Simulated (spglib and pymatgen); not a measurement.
Space group Pm-3m (No. 221); a = b = c = 3.8500 Å, α = β = γ = 90.00°

```csv
atom,site,symmetry,x,y,z
Li,1a,m-3m,0.0000,0.0000,0.0000
Pd,3c,4/mm.m,0.0000,0.5000,0.5000
```

### Question
Which reflections appear in the electron diffraction pattern down [112]?

### Answer
one of each Friedel pair, out to 0.97 1/Å (kinematic intensities, thin crystal, no double diffraction; above 0.5 % of the strongest):

```
hkl      g (1/Å)  d (Å)  I (%)
-------  -------  -----  -----
1 -1 0     0.367  2.722    9.2
1 1 -1     0.450  2.223    100
2 0 -1     0.581  1.722    5.5
0 2 -1     0.581  1.722    5.5
2 -2 0     0.735  1.361     41
3 -1 -1    0.861  1.161     28
1 -3 1     0.861  1.161     28
2 2 -2     0.900  1.111     25
3 1 -2     0.972  1.029    1.8
1 3 -2     0.972  1.029    1.8
```

Structure: Materials Project mp-861936, relaxed with DFT. By spglib and pymatgen, symprec 0.01 Å.
